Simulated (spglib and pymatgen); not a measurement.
Film: CeB2Rh2C, I4/mmm (No. 139), a = b = 3.8611 Å, c = 10.2067 Å, α = β = γ = 90.00°.

Substrate: MgO, Fm-3m (No. 225), a = b = c = 4.1940 Å, α = β = γ = 90.00°; face (001).

**Question.** Find a small coincidence cell for low-index faces of CeB2Rh2C on MgO (001), and its misfit.

**Answer.** Several could match; the one computed here: lattice matching after Zur and McGill, cells up to 250 Å², about 3 % in length and 1 % in angle, strain as put on the film; geometry alone, chemistry at the interface ignored.

```
film face  film meshes  substrate meshes  area (Å²)  side 1 (Å)  side 2 (Å)  angle (°)  strain 1 (%)  strain 2 (%)
---------  -----------  ----------------  ---------  ----------  ----------  ---------  ------------  ------------
(001)                5                 8       70.4        8.39        8.39       90.0          -2.8          -2.8
(100)                6                28      246.3       11.86       20.76       90.0          +2.4          +1.7
(110)                7                22      193.5        9.38       20.97       79.7          -2.8          +2.2
(101)                9                22      193.5        5.93       32.62       90.0          +2.5          -0.4
```

MgO: Structure: Materials Project mp-1265, relaxed with DFT.

Structure: Materials Project mp-6191, relaxed with DFT. By spglib and pymatgen, symprec 0.01 Å.
